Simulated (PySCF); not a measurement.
HfOBr, SMILES [Br][Hf]=[O] (connectivity only; charge and spin as stated), neutral, multiplicity 2. Atoms are numbered in the order given.

```xyz
3

Hf     0.1979     0.7070     0.0000
O     -1.3387     1.5380     0.0000
Br    -0.1012    -1.8060     0.0000
```
Charge 0, spin multiplicity 2.

Coordinates come from a B3LYP-D3(BJ)/def2-TZVP optimisation. The multiplicity is an assumed one; other spin states were not compared. The def2 effective core potentials stand for the cores of Hf; spin–orbit coupling is left out.

Calculation: TDA-LC-ωPBE/def2-SVPD (PySCF).

Vertical excitations. Isolated molecule, no solvent.

```tsv
state	energy (eV)	λ (nm)	f	main pairs
root 1	1.14	1085	0.018	α HOMO→LUMO+1 79 %, α HOMO→LUMO+2 18 %
root 2	1.23	1007	0.027	α HOMO→LUMO 92 %
root 3	2.66	465	0.056	α HOMO→LUMO+2 68 %, α HOMO→LUMO+6 18 %, α HOMO→LUMO+1 12 %
root 4	3.22	386	0.047	α HOMO→LUMO+3 83 %
root 5	4.53	274	0.053	α HOMO→LUMO+5 54 %, α HOMO→LUMO+8 11 %, α HOMO→LUMO+7 10 %, α HOMO→LUMO+10 8 %
root 6	4.74	262	0.139	α HOMO→LUMO+6 55 %, α HOMO→LUMO+2 9 %, β HOMO−3→LUMO 10 %
root 7	4.74	261	0.004	β HOMO→LUMO 65 %, β HOMO−4→LUMO 13 %
root 8	4.83	257	0.008	α HOMO−1→LUMO+1 49 %, α HOMO−5→LUMO+1 20 %, α HOMO−1→LUMO+2 14 %
root 9	4.93	251	0.002	α HOMO−1→LUMO 60 %, α HOMO−5→LUMO 23 %
root 10	5.05	246	0.007	α HOMO−3→LUMO+1 64 %, α HOMO−3→LUMO+2 11 %, β HOMO−3→LUMO 8 %
```
Unrestricted roots are not spin-pure.
